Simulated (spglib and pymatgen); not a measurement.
Simulated powder pattern, Cu Kα1, λ = 1.54056 Å (kinematic, ideal powder, no thermal factors, no anomalous dispersion; the 14 strongest lines at most, above 1 %, up to 2θ = 90°):

```json
[
 {"2θ (°)": "12.86", "I/Imax (%)": "6.8"},
 {"2θ (°)": "21.21", "I/Imax (%)": "8.8"},
 {"2θ (°)": "24.01", "I/Imax (%)": "100"},
 {"2θ (°)": "24.45", "I/Imax (%)": "25"},
 {"2θ (°)": "25.89", "I/Imax (%)": "20"},
 {"2θ (°)": "33.05", "I/Imax (%)": "6.8"},
 {"2θ (°)": "35.91", "I/Imax (%)": "5.3"},
 {"2θ (°)": "41.59", "I/Imax (%)": "5.7"},
 {"2θ (°)": "41.96", "I/Imax (%)": "9.1"},
 {"2θ (°)": "42.77", "I/Imax (%)": "13"},
 {"2θ (°)": "44.54", "I/Imax (%)": "8.8"},
 {"2θ (°)": "49.17", "I/Imax (%)": "7.1"},
 {"2θ (°)": "57.52", "I/Imax (%)": "5.7"},
 {"2θ (°)": "61.99", "I/Imax (%)": "5.4"}
]
```

To which candidate does the pattern belong?
A) Re3Tc, P6₃/mmc (No. 194), a = b = 5.5140 Å, c = 4.4588 Å, α = β = 90.00°, γ = 120.00°
B) WO3, Pmma (No. 51), a = 7.7203 Å, b = 3.8597 Å, c = 3.8668 Å, α = β = γ = 90.00°
C) Tc2O7, Pbca (No. 61), a = 5.5149 Å, b = 13.7531 Å, c = 7.2739 Å, α = β = γ = 90.00°
D) WO3, Cmcm (No. 63), a = 5.4782 Å, b = 5.4815 Å, c = 7.6976 Å, α = β = γ = 90.00°

C, Tc2O7, Pbca (No. 61), a = 5.5149 Å, b = 13.7531 Å, c = 7.2739 Å, α = β = γ = 90.00°

Other candidates: WO3, DFT-relaxed, Materials Project mp-2383052; WO3, DFT-relaxed, Materials Project mp-715923; Re3Tc, DFT-relaxed, Materials Project mp-974411.

The structure is the DFT-relaxed one (GGA, GGA+U or r2SCAN) of Materials Project entry mp-27485. Analysis: spglib and pymatgen, 0.01 Å.
